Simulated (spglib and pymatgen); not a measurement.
**CdH2SeO5: a form to analyse**

An unreduced description of a crystal follows.

```xyz
36
Lattice="0.7340 7.1614 3.0489 5.7650 9.1169 -2.7555 -1.8700 10.5837 -4.3626" Properties=species:S:1:pos:R:3 pbc="T T T"
Cd     0.1672    11.2079    -3.7736
Cd     4.9833    13.8900    -1.2097
Cd     3.6626    15.4193    -4.9929
Cd     1.4506     9.3149    -0.1453
H      1.9753     9.0863    -2.9724
H      1.4831     3.2526    -0.5839
H      1.6631    20.4539    -2.5670
H      0.5401     8.4657    -2.7988
H      3.2898    18.1615    -5.9677
H      2.9008    13.3347    -3.1505
H      4.2167    12.7909    -3.8199
H      3.7245     6.9572    -1.4314
O      1.0884     9.2572    -2.5348
O      3.4439    10.0661    -1.0906
O      0.9712     4.8925     0.0557
O      2.7995    18.1924    -2.0652
O      2.9899    13.1388    -0.2643
O      2.7415    17.3699    -6.2316
O      4.7588    16.8296    -3.4996
O      0.7304    20.1779    -2.3197
O     -0.1949    16.9590    -2.2180
O      0.7257    11.5268    -0.0964
O      5.4627    18.3124    -1.4106
O      3.0719    21.1544    -3.2163
O      3.8335    13.6106    -3.3979
O      4.1216    19.6426    -5.2786
O      2.4135     7.2106    -0.3760
O      1.4920    12.6342    -2.5012
O      1.7644    15.5962    -3.6524
O      5.7082    11.6781    -1.2585
O      4.0204    15.9943    -0.9789
O      0.4423    14.1460    -0.4390
Se     3.1113    20.9421    -4.8943
Se     4.2185    17.3303    -1.9977
Se     1.4526    12.8465    -0.8233
Se     0.3454    16.4583    -3.7198
```

Task: What is the symmetry of this crystal? Give space group, standard cell and sites.

Result: Monoclinic, point group 2/m, Pearson symbol mP36; the primitive cell holds 36 atoms. Sites, in one of the equivalent choices of origin:

Space group P2₁/c (No. 14); a = 7.926 Å, b = 7.818 Å, c = 8.569 Å, α = 90.00°, β = 122.62°, γ = 90.00°

| atom | site | symmetry | x | y | z |
|---|---|---|---|---|---|
| Cd | 4e | 1 | 0.2112 | 0.2627 | 0.4537 |
| H | 4e | 1 | 0.2027 | 0.5055 | 0.1889 |
| H | 4e | 1 | 0.4182 | 0.4242 | 0.3008 |
| Se | 4e | 1 | 0.7367 | 0.3827 | 0.2533 |
| O | 4e | 1 | 0.1183 | 0.0098 | 0.2835 |
| O | 4e | 1 | 0.3471 | 0.9908 | 0.1304 |
| O | 4e | 1 | 0.5432 | 0.3021 | 0.0595 |
| O | 4e | 1 | 0.1089 | 0.7234 | 0.1121 |
| O | 4e | 1 | 0.2725 | 0.3930 | 0.2329 |

Structure: Materials Project mp-721583, relaxed with DFT. By spglib and pymatgen, symprec 0.01 Å.
